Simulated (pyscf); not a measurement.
Thermochemistry of product channels of Al–Cl [singlet] + HF on the singlet surface, in kcal/mol, from CCSD(T)/def2-TZVPP + ΔMP2(QZVPP) energies (ideal gas, 1 atm, RRHO with modes under 100 cm⁻¹ raised to 100, one conformer, R ln 2 for rigid chiral ones). Structures and frequencies: ωB97X-D3(BJ)/def2-SVP in PySCF. MP2 and CC: frozen core, UHF for open shells. ΔMP2 is the change of the MP2 total energy from the triple- to the quadruple-zeta basis.

| products | ΔE | ΔH(298 K) | ΔG(900 K) | ΔG(1200 K) |
|---|---|---|---|---|
| F–AlH–Cl | -56.8 | -57.6 | -31.9 | -23.6 |
| F–Al [singlet] + HCl | -6.8 | -8.0 | -8.0 | -8.0 |

These are energies of the channels, which say nothing of barriers. The CCSD(T) − MP2 part came from the unnamed code, without density fitting, on the same reference.
